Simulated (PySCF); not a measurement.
Gas-phase reaction: 2 BCl2NH2 + B2H6 → 2 H2BNH2 + 4 Cl + 2 BH

Computed with PySCF and rigid-rotor harmonic-oscillator thermochemistry at 1 bar. † marks an energy on the PBE0/def2-TZVP geometry and frequencies; other levels use their own. MP2 and CCSD(T) freeze the core. Open shells (unrestricted): Cl (multiplicity 2, electronic degeneracy 6); the rest are closed-shell singlets. Spin-orbit splitting is ignored; it lowers the true energy and changes the entropy of Cl. BCl2NH2, H2BNH2: computed as isolated molecules; such fragments, hydroxides, amides, oligomers or adducts are transient or little studied in the gas. MP2 isn't extrapolated to the basis-set limit; its ΔH°(298 K) is 2023.2 kJ in def2-SVP and 2076.6 kJ in def2-TZVPP. CCSD(T) isn't extrapolated to the basis-set limit; its ΔH°(298 K) is 1893.0 kJ in def2-SVP and 1929.7 kJ in def2-TZVPP. The harmonic model lacks anharmonicity and excited electronic states, which grow with temperature; levels with a mode under 35 cm⁻¹ are left out. Internal rotation in BCl2NH2 is treated as a harmonic vibration of one conformer, which makes the entropy rough.

| level | ΔE electronic, kJ | ΔH°(298 K), kJ | ΔS°(298 K), J/K | ΔG°(800 K), kJ |
|---|---|---|---|---|
| CCSD(T)/def2-TZVPP† | 1970 | 1930 | 652 | 1403 |
| HF/def2-TZVP† | 1583 | 1542 | 652 | 1015 |
| M06-2X/def2-TZVP† | 2069 | 2028 | 652 | 1501 |
| MP2/def2-SVP† | 2064 | 2023 | 652 | 1496 |
| MP2/def2-TZVPP† | 2117 | 2077 | 652 | 1550 |
| PBE/def2-SVP | 2186 | 2148 | 649 | 1625 |
| PBE/def2-TZVP† | 2142 | 2101 | 652 | 1574 |
| ωB97X-V/def2-TZVP† | 2069 | 2028 | 652 | 1501 |
ΔH° is lowest at HF/def2-TZVP† and highest at PBE/def2-SVP. No reference value is set beside these.
